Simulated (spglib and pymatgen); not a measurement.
Space group Fd-3m, origin choice 1 (No. 227); a = b = c = 7.8422 Å, α = β = γ = 90.00°

```csv
atom,site,symmetry,x,y,z
Na,8b,-43m,0.5000,0.5000,0.5000
Au,16c,.-3m,0.1250,0.1250,0.1250
```

Question: Describe the stacking of atomic layers parallel to (001) and the surface mesh of an ideal cut.

Answer: Surface mesh 5.545 Å × 5.545 Å, angle 90.0°, area 30.75 Å². The stacking repeats (up to a lateral shift) every 3.921 Å. Layers (atoms within 0.1 Å grouped), per mesh:

| layer | height (Å) | atoms | gap to next (Å) |
|---|---|---|---|
| 1 | 0.00 | Na | 0.98 |
| 2 | 0.98 | Au2 | 0.98 |
| 3 | 1.96 | Na | 0.98 |
| 4 | 2.94 | Au2 | 0.98 |

The structure is the DFT-relaxed one (GGA, GGA+U or r2SCAN) of Materials Project entry mp-1052. Analysis: spglib and pymatgen, 0.01 Å.
